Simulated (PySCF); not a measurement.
Gas-phase reaction: 2 GaCl + Cl₂ + H₂ ⇌ 2 GaHCl₂

Method: PySCF energies plus ideal-gas RRHO corrections (1 bar). † marks an energy on the PBE0/def2-TZVP geometry and frequencies; other levels use their own. MP2 and CCSD(T) freeze the core. All species are closed-shell singlets. Ga: all electrons, no relativistic terms. GaHCl₂: computed as isolated molecules; such fragments, hydroxides, amides, oligomers or adducts are transient or little studied in the gas. MP2 isn't extrapolated to the basis-set limit; its ΔH°(298 K) is -493.2 kJ in def2-SVP and -456.8 kJ in def2-TZVPP. CCSD(T) isn't extrapolated to the basis-set limit; its ΔH°(298 K) is -448.0 kJ in def2-SVP and -425.0 kJ in def2-TZVPP. The harmonic model lacks anharmonicity and excited electronic states, which grow with temperature; levels with a mode under 35 cm⁻¹ are left out.

ΔH° and ΔS° at 298 K: CCSD(T)/def2-SVP† -448 kJ, -233 J/K; MP2/def2-SVP† -493 kJ, -233 J/K; PBE0/def2-QZVP† -398 kJ, -233 J/K; PBE0/def2-TZVP -400 kJ, -233 J/K.

**Question.** With the heat capacities included, give log10 K (1 bar) at 500, 1000, 1200, 1600, 2000 K from CCSD(T)/def2-SVP†, MP2/def2-SVP†, PBE0/def2-QZVP†, PBE0/def2-TZVP.

**Answer.** 
```csv
T (K),CCSD(T)/def2-SVP†,MP2/def2-SVP†,PBE0/def2-QZVP†,PBE0/def2-TZVP
500,34.6,39.3,29.3,29.6
1000,11.3,13.6,8.6,8.7
1200,7.4,9.4,5.2,5.3
1600,2.7,4.1,1.0,1.1
2000,-0.2,1.0,-1.5,-1.4
```
